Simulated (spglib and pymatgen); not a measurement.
Simulated powder pattern, Fe Kα, λ = 1.93735 Å (kinematic, ideal powder, no thermal factors, no anomalous dispersion; the 14 strongest lines at most, above 1 %, up to 2θ = 90°):

```csv
2θ (°),I/Imax (%)
22.17,10
28.45,4.5
37.30,4.9
43.00,69
43.82,100
45.23,8.6
53.78,64
60.02,17
64.17,13
71.20,33
72.83,8.5
79.52,21
82.52,26
88.48,12
```

Task: To which candidate does the pattern belong?
A) LaGe3Ru, I4mm (No. 107), a = b = 4.4369 Å, c = 10.1401 Å, α = β = γ = 90.00°
B) Y(GeRu)2, I4/mmm (No. 139), a = b = 4.2403 Å, c = 9.8294 Å, α = β = γ = 90.00°
C) La(GeRu)2, I4/mmm (No. 139), a = b = 4.3089 Å, c = 10.1415 Å, α = β = γ = 90.00°
D) Pr(GeRu)2, I4/mmm (No. 139), a = b = 4.2837 Å, c = 10.0768 Å, α = β = γ = 90.00°

Result: D, Pr(GeRu)2, I4/mmm (No. 139), a = b = 4.2837 Å, c = 10.0768 Å, α = β = γ = 90.00°

Other candidates: LaGe3Ru, DFT-relaxed, Materials Project mp-1068387; La(GeRu)2, DFT-relaxed, Materials Project mp-19900; Y(GeRu)2, DFT-relaxed, Materials Project mp-21001.

Coordinates from mp-569607 of the Materials Project (computed, not measured). Analysis: spglib and pymatgen, 0.01 Å.
